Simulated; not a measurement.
Computed with frozen-core CCSD(T)/cc-pVTZ // r2SCAN-D4/def2-TZVP.

Input for the program:
```yaml
crystal:
  periodic: [false, false, false]
  atoms:
    - { symbol: Al, position_ang: [-0.001127, 0.549662, -0.000001] }
    - { symbol: H, position_ang: [1.372393, -0.272023, -0.000004] }
    - { symbol: H, position_ang: [-1.371266, -0.277639, 0.000005] }
basis:
  gaussian: { orbitals: cc-pVTZ }
correlation:
  method: ccsd_t
magnetization:
  spin_polarized: true
  initial_magnetization: 1
```

Output:

```
Functional definition: HF
367 factors; integrals over basis functions are off by at most 7.9e-4 eV
mean field evaluation 1: about -6612.6568 eV, gradient 6.3e0 eV
mean field evaluation 2: about -6612.6604 eV, gradient 6.3e0 eV
mean field evaluation 4: about -6613.3461 eV, gradient 6.8e-1 eV
mean field evaluation 8: about -6613.3597 eV, gradient 4.1e-3 eV
mean field evaluation 16: about -6613.3522 eV, gradient 2.9e-1 eV
mean field evaluation 32: about -6611.2218 eV, gradient 2.1e0 eV
mean field -6613.35970086 eV, -243.0364863104 hartree, gradient 1.0e-6 eV, S^2 0.754315; 1 other end points of the search recorded, 0 dependent functions left out
determinant -6613.35970086 eV, -243.0364863104 hartree, with singles and doubles -6615.80181781 eV, -243.1262324531 hartree
determinant -6611.35489497 eV, -242.9628110530 hartree, with singles and doubles -6614.01574912 eV, -243.0605956392 hartree
5 core orbitals not correlated
reference -6613.35970086 eV, -243.0364863104 hartree; 3, 2 occupied and 54, 55 virtual orbitals, 367 factors
second order -1.84888704 eV of doubles, -0.00000000 eV of singles
cycle   1  -2.35481909 eV  change   -1.8e-1 eV  update   1.8e-2
cycle   2  -2.35966255 eV  change   -4.8e-3 eV  update   5.3e-3
cycle   3  -2.36287214 eV  change   -3.2e-3 eV  update   2.2e-3
cycle   4  -2.36403270 eV  change   -1.2e-3 eV  update   6.5e-4
cycle   5  -2.36419433 eV  change   -1.6e-4 eV  update   2.2e-4
cycle   6  -2.36422546 eV  change   -3.1e-5 eV  update   9.0e-5
cycle   7  -2.36425320 eV  change   -2.8e-5 eV  update   3.2e-5
cycle   8  -2.36425485 eV  change   -1.6e-6 eV  update   9.5e-6
cycle   9  -2.36425373 eV  change    1.1e-6 eV  update   2.9e-6
perturbative correction -0.04135486 eV, -0.0015197631 hartree
Total energy: -6615.76530945 eV, -243.1248907954 hartree
```

Cost: about 2.5 core-seconds (a rough figure).
